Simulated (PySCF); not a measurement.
Gas-phase reaction: H₂Te + 4 F ⇌ TeF₄ + 2 H

Energies from PySCF, thermal terms from the rigid-rotor harmonic-oscillator model, ideal gas at 1 bar. † marks an energy on the PBE0/def2-TZVP geometry and frequencies; other levels use their own. CCSD(T) freezes the core. Open shells (unrestricted): F (multiplicity 2, electronic degeneracy 6), H (multiplicity 2); the rest are closed-shell singlets. Spin-orbit splitting is ignored; it lowers the true energy and changes the entropy of F. Te: scalar-relativistic def2 core potential, no spin-orbit coupling. CCSD(T) isn't extrapolated to the basis-set limit; its ΔH°(298 K) is -676.2 kJ in def2-SVP and -830.5 kJ in def2-TZVPP. The harmonic model lacks anharmonicity and excited electronic states, which grow with temperature; levels with a mode under 35 cm⁻¹ are left out.

ΔH° and ΔS° at 298 K: BLYP/def2-TZVP† -953 kJ, -313 J/K; CCSD(T)/def2-SVP† -676 kJ, -313 J/K; M06-2X/def2-TZVP† -919 kJ, -313 J/K; PBE/def2-SVP -957 kJ, -305 J/K; r2SCAN/def2-TZVP† -938 kJ, -313 J/K.

Task: With the heat capacities included, give log10 K (1 bar) at 500, 800, 1200, 1600, 1800 K from BLYP/def2-TZVP†, CCSD(T)/def2-SVP†, M06-2X/def2-TZVP†, PBE/def2-SVP, r2SCAN/def2-TZVP†.

Result: 
| T (K) | BLYP/def2-TZVP† | CCSD(T)/def2-SVP† | M06-2X/def2-TZVP† | PBE/def2-SVP | r2SCAN/def2-TZVP† |
|---|---|---|---|---|---|
| 500 | 83.3 | 54.4 | 79.7 | 84.1 | 81.7 |
| 800 | 46.2 | 28.1 | 43.9 | 46.9 | 45.2 |
| 1200 | 25.7 | 13.6 | 24.2 | 26.3 | 25.0 |
| 1600 | 15.5 | 6.4 | 14.4 | 16.0 | 15.0 |
| 1800 | 12.1 | 4.1 | 11.1 | 12.6 | 11.6 |
